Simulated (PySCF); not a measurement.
Gas-phase reaction: GeCl2 + 2 F2 → GeF4 + 2 Cl

Method: PySCF energies (xtb for GFN2) plus ideal-gas RRHO corrections (1 bar). † marks an energy on the PBE0/def2-TZVP geometry and frequencies; other levels use their own. MP2 and CCSD(T) freeze the core. Open shells (unrestricted): Cl (multiplicity 2, electronic degeneracy 6); the rest are closed-shell singlets. GFN2 has no spin-polarisation term. Spin-orbit splitting is ignored; it lowers the true energy and changes the entropy of Cl. B3LYP is the form with VWN-RPA correlation. Ge: all electrons, no relativistic terms. MP2 isn't extrapolated to the basis-set limit; its ΔH°(298 K) is -890.5 kJ in def2-SVP and -867.7 kJ in def2-TZVPP. CCSD(T) isn't extrapolated to the basis-set limit; its ΔH°(298 K) is -827.8 kJ in def2-SVP and -826.9 kJ in def2-TZVPP. The harmonic model lacks anharmonicity and excited electronic states, which grow with temperature; levels with a mode under 35 cm⁻¹ are left out.

```json
[
 {"level": "B3LYP/def2-TZVP†", "ΔE electronic, kJ": "-766", "ΔH°(298 K), kJ": "-760", "ΔS°(298 K), J/K": "-60", "ΔG°(2500 K), kJ": "-657"},
 {"level": "BLYP/def2-TZVP†", "ΔE electronic, kJ": "-695", "ΔH°(298 K), kJ": "-689", "ΔS°(298 K), J/K": "-60", "ΔG°(2500 K), kJ": "-586"},
 {"level": "CCSD(T)/def2-TZVPP†", "ΔE electronic, kJ": "-833", "ΔH°(298 K), kJ": "-827", "ΔS°(298 K), J/K": "-60", "ΔG°(2500 K), kJ": "-724"},
 {"level": "GFN2-xTB", "ΔE electronic, kJ": "-404", "ΔH°(298 K), kJ": "-399", "ΔS°(298 K), J/K": "-45", "ΔG°(2500 K), kJ": "-335"},
 {"level": "M06-2X/def2-TZVP†", "ΔE electronic, kJ": "-865", "ΔH°(298 K), kJ": "-859", "ΔS°(298 K), J/K": "-60", "ΔG°(2500 K), kJ": "-756"},
 {"level": "MP2/def2-TZVPP†", "ΔE electronic, kJ": "-874", "ΔH°(298 K), kJ": "-868", "ΔS°(298 K), J/K": "-60", "ΔG°(2500 K), kJ": "-765"},
 {"level": "PBE0/def2-QZVP†", "ΔE electronic, kJ": "-781", "ΔH°(298 K), kJ": "-775", "ΔS°(298 K), J/K": "-60", "ΔG°(2500 K), kJ": "-672"},
 {"level": "PBE0/def2-SVP†", "ΔE electronic, kJ": "-753", "ΔH°(298 K), kJ": "-747", "ΔS°(298 K), J/K": "-60", "ΔG°(2500 K), kJ": "-644"},
 {"level": "PBE0/def2-TZVP", "ΔE electronic, kJ": "-769", "ΔH°(298 K), kJ": "-763", "ΔS°(298 K), J/K": "-60", "ΔG°(2500 K), kJ": "-660"},
 {"level": "LDA/def2-TZVP†", "ΔE electronic, kJ": "-678", "ΔH°(298 K), kJ": "-672", "ΔS°(298 K), J/K": "-60", "ΔG°(2500 K), kJ": "-569"},
 {"level": "ωB97M-V/def2-TZVP†", "ΔE electronic, kJ": "-774", "ΔH°(298 K), kJ": "-768", "ΔS°(298 K), J/K": "-60", "ΔG°(2500 K), kJ": "-665"}
]
```
ΔH° is lowest at MP2/def2-TZVPP† and highest at GFN2-xTB. No reference value is set beside these.
